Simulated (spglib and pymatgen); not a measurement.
Total pair distribution g(r) of the ideal crystal, all pairs weighted alike, broadened by a Gaussian of σ = 0.08 Å:

```
r (Å) | g(r)
      2.3 |  0.00
      2.4 | # 0.11
      2.5 | ##### 0.90
      2.6 | ######### 1.52
      2.7 | ##### 0.83
      2.8 | ################ 2.68
      2.9 | ############################## 4.91
      3.0 | ############### 2.39
      3.1 | ################### 3.08
      3.2 | ####################### 3.77
      3.3 | ###### 1.02
      3.4 |  0.06
      3.5 |  0.00
      3.6 |  0.00
      3.7 |  0.00
      3.8 |  0.00
      3.9 |  0.00
      4.0 |  0.00
      4.1 |  0.00
      4.2 |  0.00
      4.3 |  0.05
      4.4 | ### 0.42
      4.5 | ##### 0.90
      4.6 | ########## 1.64
      4.7 | ############### 2.49
      4.8 | ###################### 3.56
      4.9 | ################ 2.69
      5.0 | #### 0.62
      5.1 | ###### 1.02
      5.2 | ######### 1.47
      5.3 | ### 0.45
      5.4 |  0.03
      5.5 |  0.00
      5.6 | # 0.08
      5.7 | #### 0.73
      5.8 | ########### 1.86
      5.9 | ################# 2.77
      6.0 | ############### 2.39
```

### Question
Pick the candidate that matches the pair distribution.
(A) HgTe, P3₂21 (No. 154), a = b = 4.6629 Å, c = 10.4080 Å, α = β = 90.00°, γ = 120.00°
(B) HgS, F-43m (No. 216), a = b = c = 5.9393 Å, α = β = γ = 90.00°
(C) Ti3Hg, Pm-3n (No. 223), a = b = c = 5.1771 Å, α = β = γ = 90.00°
(D) HgTe, F-43m (No. 216), a = b = c = 6.5800 Å, α = β = γ = 90.00°

### Answer
C, Ti3Hg, Pm-3n (No. 223), a = b = c = 5.1771 Å, α = β = γ = 90.00°

Other candidates: HgS, DFT-relaxed, Materials Project mp-1123; HgTe, DFT-relaxed, Materials Project mp-2730; HgTe, DFT-relaxed, Materials Project mp-1071269.

Structure: Materials Project mp-2354, relaxed with DFT. By spglib and pymatgen, symprec 0.01 Å.
